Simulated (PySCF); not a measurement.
Gas-phase reaction: TiOCl2 + 2 Cl + H2 → TiCl4.H2O

Energies from PySCF, thermal terms from the rigid-rotor harmonic-oscillator model, ideal gas at 1 bar. S°(298 K) at PBE0/def2-TZVP differs from the NASA 1993 table for TiOCl2 (+10 J/mol/K); whether the harmonic model or the table's entry is off was not settled. † marks an energy on the PBE0/def2-TZVP geometry and frequencies. Open shells (unrestricted): Cl (multiplicity 2, electronic degeneracy 6); the rest are closed-shell singlets. Spin-orbit splitting is ignored; it lowers the true energy and changes the entropy of Cl. B3LYP is the form with VWN-RPA correlation. Adducts (TiCl4.H2O) have no counterpoise correction, and HF, PBE, BLYP, B3LYP and PBE0 lack dispersion. TiCl4.H2O: computed as isolated molecules; such fragments, hydroxides, amides, oligomers or adducts are transient or little studied in the gas. The harmonic model lacks anharmonicity and excited electronic states, which grow with temperature; levels with a mode under 35 cm⁻¹ are left out. Soft modes under 120 cm⁻¹ make the harmonic entropy rough for TiOCl2, TiCl4.H2O.

```json
[
 {"level": "B3LYP/def2-TZVP†", "ΔE electronic, kJ": "-672", "ΔH°(298 K), kJ": "-641", "ΔS°(298 K), J/K": "-372", "ΔG°(2000 K), kJ": "89"},
 {"level": "HF/def2-TZVP†", "ΔE electronic, kJ": "-553", "ΔH°(298 K), kJ": "-522", "ΔS°(298 K), J/K": "-372", "ΔG°(2000 K), kJ": "208"},
 {"level": "PBE0/def2-QZVP†", "ΔE electronic, kJ": "-722", "ΔH°(298 K), kJ": "-691", "ΔS°(298 K), J/K": "-372", "ΔG°(2000 K), kJ": "39"},
 {"level": "PBE0/def2-SVP†", "ΔE electronic, kJ": "-726", "ΔH°(298 K), kJ": "-695", "ΔS°(298 K), J/K": "-372", "ΔG°(2000 K), kJ": "35"},
 {"level": "ωB97M-V/def2-TZVP†", "ΔE electronic, kJ": "-723", "ΔH°(298 K), kJ": "-692", "ΔS°(298 K), J/K": "-372", "ΔG°(2000 K), kJ": "38"}
]
```
ΔH° is lowest at PBE0/def2-SVP† and highest at HF/def2-TZVP†. No reference value is set beside these.
